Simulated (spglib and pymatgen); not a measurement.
Space group P-62m (No. 189); a = b = 6.6706 Å, c = 3.8430 Å, α = β = 90.00°, γ = 120.00°

```tsv
atom	site	symmetry	x	y	z
Sc	3g	m2m	0.4196	0.4196	0.5000
Ge	2c	-6..	0.3333	0.6667	0.0000
Ge	1b	-62m	0.0000	0.0000	0.5000
Rh	3f	m2m	0.0000	0.2440	0.0000
```

In the conventional cell, repeated periodically, the Sc atom at (0.4196, 0.4196, 0.5000) of the first cell is removed; no atom relaxes.

Task: What space group results, and how do the sites split?

Result: Orthorhombic, point group mm2 (order 4, from 12), Pearson symbol oS16. Sites in one of the equivalent settings:

Space group Amm2 (No. 38); a = 3.843 Å, b = 11.554 Å, c = 6.671 Å, α = β = γ = 90.00°

| atom | site | symmetry | x | y | z |
|---|---|---|---|---|---|
| Sc | 4e | m.. | 0.5000 | 0.2902 | 0.2902 |
| Ge | 4d | m.. | 0.0000 | 0.3333 | 0.0000 |
| Ge | 2b | mm2 | 0.5000 | 0.5000 | 0.5000 |
| Rh | 2a | mm2 | 0.0000 | 0.0000 | 0.7560 |
| Rh | 4d | m.. | 0.0000 | 0.1220 | 0.1220 |

Coordinates from mp-1079597 of the Materials Project (computed, not measured). By spglib and pymatgen, symprec 0.01 Å.
